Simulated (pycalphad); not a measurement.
Source of the numbers: pycalphad with the COST 507 light-alloy database (1999); pressure 1 atm. The data set is of 1999 and partly superseded.

**Al-8.06Sn-8.56Zn (at.%): equilibrium cooling sequence**

```
T (K)              phases above              phases below
-----  ------------------------  ------------------------
868.8                    LIQUID           FCC_A1 + LIQUID
496.1           FCC_A1 + LIQUID  FCC_A1 + HCP_ZN + LIQUID
470.6  FCC_A1 + HCP_ZN + LIQUID  BCT_A5 + FCC_A1 + HCP_ZN
```

Changes were sought between steps of 20 K, so a narrower field can be missed.

FCC_A1 is fcc; HCP_ZN is hcp (Zn); BCT_A5 is bct (Sn).
